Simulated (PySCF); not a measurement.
Gas-phase reaction: 2 AlCH₃ + 3 C₂HF = AlF₃ + 5 C + Al(CH₃)₃

Computed with PySCF and rigid-rotor harmonic-oscillator thermochemistry at 1 bar. † marks an energy on the PBE0/def2-TZVP geometry and frequencies; other levels use their own. CCSD(T) freezes the core. 6-31G* has spherical d functions here. Open shells (unrestricted): C (multiplicity 3, electronic degeneracy 9); the rest are closed-shell singlets. Spin-orbit splitting is ignored; it lowers the true energy and changes the entropy of C. B3LYP is the form with VWN-RPA correlation. Methyl groups turn as free rotors in Al(CH₃)₃. AlCH₃: computed as isolated molecules; such fragments, hydroxides, amides, oligomers or adducts are transient or little studied in the gas. CCSD(T) isn't extrapolated to the basis-set limit. The harmonic model lacks anharmonicity and excited electronic states, which grow with temperature; levels with a mode under 35 cm⁻¹ are left out.

```json
[
 {"level": "B3LYP/6-31G*", "ΔE electronic, kJ": "1714", "ΔH°(298 K), kJ": "1686", "ΔS°(298 K), J/K": "245", "ΔG°(1000 K), kJ": "1433"},
 {"level": "BLYP/def2-TZVP†", "ΔE electronic, kJ": "1785", "ΔH°(298 K), kJ": "1755", "ΔS°(298 K), J/K": "249", "ΔG°(1000 K), kJ": "1496"},
 {"level": "CCSD(T)/def2-SVP†", "ΔE electronic, kJ": "1627", "ΔH°(298 K), kJ": "1597", "ΔS°(298 K), J/K": "249", "ΔG°(1000 K), kJ": "1338"},
 {"level": "HF/def2-TZVP†", "ΔE electronic, kJ": "790", "ΔH°(298 K), kJ": "760", "ΔS°(298 K), J/K": "249", "ΔG°(1000 K), kJ": "501"},
 {"level": "M06-2X/def2-TZVP†", "ΔE electronic, kJ": "1730", "ΔH°(298 K), kJ": "1700", "ΔS°(298 K), J/K": "249", "ΔG°(1000 K), kJ": "1441"},
 {"level": "PBE/def2-SVP", "ΔE electronic, kJ": "2022", "ΔH°(298 K), kJ": "1993", "ΔS°(298 K), J/K": "245", "ΔG°(1000 K), kJ": "1739"},
 {"level": "PBE/def2-TZVP†", "ΔE electronic, kJ": "1924", "ΔH°(298 K), kJ": "1894", "ΔS°(298 K), J/K": "249", "ΔG°(1000 K), kJ": "1635"},
 {"level": "PBE0/def2-TZVP", "ΔE electronic, kJ": "1766", "ΔH°(298 K), kJ": "1736", "ΔS°(298 K), J/K": "249", "ΔG°(1000 K), kJ": "1477"},
 {"level": "LDA/def2-TZVP†", "ΔE electronic, kJ": "2264", "ΔH°(298 K), kJ": "2234", "ΔS°(298 K), J/K": "249", "ΔG°(1000 K), kJ": "1975"}
]
```
ΔH° is lowest at HF/def2-TZVP† and highest at LDA/def2-TZVP†. No reference value is set beside these.
